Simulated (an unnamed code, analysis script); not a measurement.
# Free-standing triangular Mn monolayer, spacing 3.048 Å: how near to magnetism, part 2 of 2

Wanted: E(M), the field that holds each moment, and the spin susceptibility of a free-standing triangular Mn monolayer, spacing 3.048 Å.

unnamed code; PBE, PAW set soft_1.

So far. Step 8 (Total moment fixed at 3.571 μB): The energy is -1896 meV from the state without spin, and the largest site carries 3.53 μB.

## 9. Total moment fixed at 5 μB

Level of this step: unnamed-code DFT, collinear, total moment fixed by two Fermi levels; PBE, PAW set soft_1; PAW set soft_1 (unnamed code).

File input.yaml:

```yaml
crystal:
  lattice:
    - [3.048, 0.0, 0.0]
    - [-1.524, 2.639645, 0.0]
    - [0.0, 0.0, 14.0]
  atoms:
    - { symbol: Mn, position: [0.0, 0.0, 0.5], spin: 5.0 }
magnetization:
  spin_polarized: true
  initial_magnetization: 5.0
  spin_locking: { lock_magnetization: hard }
kpoints:
  mp_grid: { grid: [20, 20, 1] }
hamiltonian:
  xc: pbe
  pseudopotentials: { kind: paw, paw: { folder: soft_1 } }
scf:
  occupations: { method: fermi_dirac, width: 0.05 }
  max_iter: 120
  convergence: { dr2_threshold: 1.0e-08 }
  lower_state_search: "off"
basis:
  ecutwfc: 420.0
```

The run is started by

```
$ dft run input.yaml --threads 1 --pin off --max-ram 2560MiB --backend cpu --events-out ev --progress --plain --runs-dir out
```

Numbers of over 12 decimals in the logs are rounded to 6 here.

The log of the run:

```text
[...]
Crystal: 1 atoms, lattice volume = 112.639 Å³
Basis set: ecut = 420 eV, 2171 PW (Γ)
Bands: 14, of which v1, the nominal top of the filled ones, is band 8 counted from 1 (7 counted from 0)
Symmetry: 24 space group operations
[...]
k-points: 44 of 400
[...]
Starting moments: Σ|m| = 5 μB on 1 of 1 site
[...]
Magnetization: 5.0000 μB (10.0000 up, 5.0000 down)
Absolute magnetization: 5.0001 μB (∫|ρ↑−ρ↓|, with the PAW one-centre terms)
[...]
Per-site moments (μB) at R_I (Å): [(4.519544, 1.257300)]
Free energy (F): -3896.651646 eV
[...]
Internal energy: -3896.643069 eV  (E = F + TS)
E sigma→0 (E₀):  -3896.647357 eV
Entropy (-TS):   -0.008577 eV (-8.577 meV/atom)
Fermi energy:    -0.932778 (↑ -0.555901, ↓ -1.321651) eV
[...]
[key lines of the parts left out:]
SCF converged after 10 iterations
```

Elapsed: 6.6 s, on 1 thread of Arm Neoverse V2, shared host; peak memory 0.42 GiB.

The energy is -2260 meV from the state without spin, and the largest site carries 4.52 μB.

The other 3 runs of this kind were made alike; their results stand in the table below.

## 10. No field, tight threshold

A field gives a second route to the same curve. A thousand tesla shift each spin by 58 meV, and the threshold is tightened so that small induced moments are resolved.

input.yaml, the sections that differ from step 9:

```yaml
crystal:
  lattice:
    - [3.048, 0.0, 0.0]
    - [-1.524, 2.639645, 0.0]
    - [0.0, 0.0, 14.0]
  atoms:
    - { symbol: Mn, position: [0.0, 0.0, 0.5], spin: 4.3 }
magnetization:
  spin_polarized: true
scf:
  occupations: { method: fermi_dirac, width: 0.05 }
  max_iter: 120
  convergence: { dr2_threshold: 1.0e-10 }
  lower_state_search: "off"
# kpoints, hamiltonian, basis: as in step 9
```

The log of the run:

```text
[...]
Crystal: 1 atoms, lattice volume = 112.639 Å³
Basis set: ecut = 420 eV, 2171 PW (Γ)
Bands: 14, of which v1, the nominal top of the filled ones, is band 8 counted from 1 (7 counted from 0)
Symmetry: 24 space group operations
[...]
k-points: 44 of 400
[...]
Starting moments: Σ|m| = 4.3 μB on 1 of 1 site
[...]
SCF converged after 12 iterations
Magnetization: 4.6152 μB (9.8076 up, 5.1924 down)
Absolute magnetization: 4.6153 μB (∫|ρ↑−ρ↓|, with the PAW one-centre terms)
[...]
Per-site moments (μB) at R_I (Å): [(4.296794, 1.257300)]
Free energy (F): -3896.713315 eV
[...]
Internal energy: -3896.691729 eV  (E = F + TS)
E sigma→0 (E₀):  -3896.702522 eV
Entropy (-TS):   -0.021586 eV (-21.586 meV/atom)
Fermi energy:    -0.816704 eV
[...]
```

Run time: 6.1 s. Hardware: 1 thread; peak memory 0.42 GiB.

The net moment is 4.62 μB a cell.

## 11. Field of 1500 T

input.yaml: that of step 10 with these lines changed.

```diff
@@ -9,2 +9,3 @@
   spin_polarized: true
+  magnetic_field: 1500.0
 kpoints:
```

The log of the run:

```text
[...]
Crystal: 1 atoms, lattice volume = 112.639 Å³
Basis set: ecut = 420 eV, 2171 PW (Γ)
Bands: 14, of which v1, the nominal top of the filled ones, is band 8 counted from 1 (7 counted from 0)
Symmetry: 24 space group operations
[...]
k-points: 44 of 400
[...]
Starting moments: Σ|m| = 4.3 μB on 1 of 1 site
[...]
SCF converged after 12 iterations
[...]
Magnetization: 4.7839 μB (9.8919 up, 5.1081 down)
Absolute magnetization: 4.7839 μB (∫|ρ↑−ρ↓|, with the PAW one-centre terms)
[...]
Per-site moments (μB) at R_I (Å): [(4.397693, 1.257300)]
Free energy (F): -3897.122686 eV
[...]
Internal energy: -3897.108400 eV  (E = F + TS)
E sigma→0 (E₀):  -3897.115543 eV
Entropy (-TS):   -0.014287 eV (-14.287 meV/atom)
Fermi energy:    -0.863964 eV
[...]
```

Elapsed: 7.1 s, on 1 thread; peak memory 0.43 GiB.

The net moment is 4.78 μB a cell.

The other 2 runs of this kind were made alike; their results stand in the table below.

For the integrated |m|, step 10 gave 4.62 μB; this run, with field 1500 T, gives 4.78 μB (+4 %). That is +0.000112 μB per T of field between these two points.

## 12. Side runs that gave no result

| changed | outcome |
| --- | --- |
| scf.occupations | refused or stopped by the program |

## 13. Analysis

Table of energy less the state without spin by total moment:

| total moment (μB/cell) | energy less the state without spin (meV/cell) |
| --- | --- |
| 0.00 | 0 |
| 0.71 | -398 |
| 1.43 | -557 |
| 2.14 | -927 |
| 2.86 | -1406 |
| 3.57 | -1896 |
| 4.29 | -2287 |
| 5.00 | -2260 |

The field that holds a moment is half the difference of the two Fermi levels over μB.

The field that holds the moment by total moment:

| total moment (μB/cell) | field that holds the moment (T) |
| --- | --- |
| 0.71 | -662 |
| 1.43 | -7359 |
| 2.14 | -10921 |
| 2.86 | -11743 |
| 3.57 | -12035 |
| 4.29 | -4827 |
| 5.00 | 6615 |

Total moment against field:

| field (T) | total moment (μB/cell) |
| --- | --- |
| 0 | 4.62 |
| 300 | 4.66 |
| 600 | 4.71 |
| 1500 | 4.78 |

The curve does not join the state without spin smoothly (the slope dE/dM at the first moment does not lead to it, since local moments or a jump lie between), so that state is only the zero of energy, and no Stoner or Landau analysis is made.

## 14. Summary of results

| Property | Result |
| --- | --- |
| state of the free run | ferromagnetic |
| net moment of the free run | 4.62 μB |
| energy of the free run from the state without spin | -2322 meV a cell |
| lowest of the fixed moments tried | M = 4.286 μB, -2287 meV |
| dM/dB between 0 and 300 T | 0.165 μB a cell per 1000 T |

In words: At this level the system is magnetic: the free run keeps 4.30 μB on the largest site. No other order was typed. The free run, at 4.62 μB, lies 2322 meV under the state without spin and so below every fixed moment tried: the minimum falls between two of them. Among the fixed moments, E(M) falls 2287 meV below the state without spin and is lowest near 4.286 μB on this grid. The field acts on spins alone. The 11 fixed-moment and field runs took 76 s of wall time, added up. Energies are free energies at a smearing of 0.05 eV, and with partly filled levels differences shift, at times strongly, as the smearing goes to zero. The cell was taken as built, with atoms unrelaxed. In doubt: the program's search for lower states was switched off, so a lower magnetic state than those reached may exist.

[Logs and program files are shortened in this print: banners, set-up blocks, solver, clock and traceback lines can be left out without a mark of their own.]

[Logs are printed without paths, hosts, clocks, repeated set-up lines and the standing remarks that a program may print on its own settings, such as how far it seeks lower states.]

[Hosts, paths, dates, database ids (printed as entryN), source tags and the programs' standing remarks are cut or masked in the printed files.]
